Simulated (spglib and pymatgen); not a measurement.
GdNi2B2C: one structure

This cell was written in a non-standard basis with a shifted origin.

```cif
data_CB2GdNi2
_chemical_formula_sum 'B2 C1 Gd1 Ni2'
_space_group_name_H-M_alt 'P 1'
_space_group_IT_number 1
_cell_length_a 5.73680
_cell_length_b 5.73680
_cell_length_c 7.65636
_cell_angle_alpha 138.528
_cell_angle_beta 71.923
_cell_angle_gamma 143.582
loop_
_space_group_symop_operation_xyz
  'x, y, z'
loop_
_atom_site_label
_atom_site_type_symbol
_atom_site_fract_x
_atom_site_fract_y
_atom_site_fract_z
_atom_site_occupancy
B1 B 0.79517 0.97950 0.65252 1
B2 B 0.37629 0.27006 0.94308 1
C1 C 0.08573 0.12478 0.79780 1
Gd1 Gd 0.08573 0.62478 0.29780 1
Ni1 Ni 0.08573 0.87478 0.04780 1
Ni2 Ni 0.08573 0.37478 0.54780 1
```

What is the symmetry of this crystal? Give space group, standard cell and sites.

Tetragonal, point group 4/mmm, Pearson symbol tI12; the primitive cell holds 6 atoms. Sites, in one of the equivalent choices of origin:

Space group I4/mmm (No. 139); a = b = 3.5853 Å, c = 10.2925 Å, α = β = γ = 90.00°

| atom | site | symmetry | x | y | z |
|---|---|---|---|---|---|
| Gd | 2a | 4/mmm | 0.0000 | 0.0000 | 0.0000 |
| Ni | 4d | -4m2 | 0.0000 | 0.5000 | 0.2500 |
| B | 4e | 4mm | 0.0000 | 0.0000 | 0.3547 |
| C | 2b | 4/mmm | 0.0000 | 0.0000 | 0.5000 |

Coordinates from mp-20728 of the Materials Project (computed, not measured). (spglib and pymatgen; tolerance 0.01 Å.)
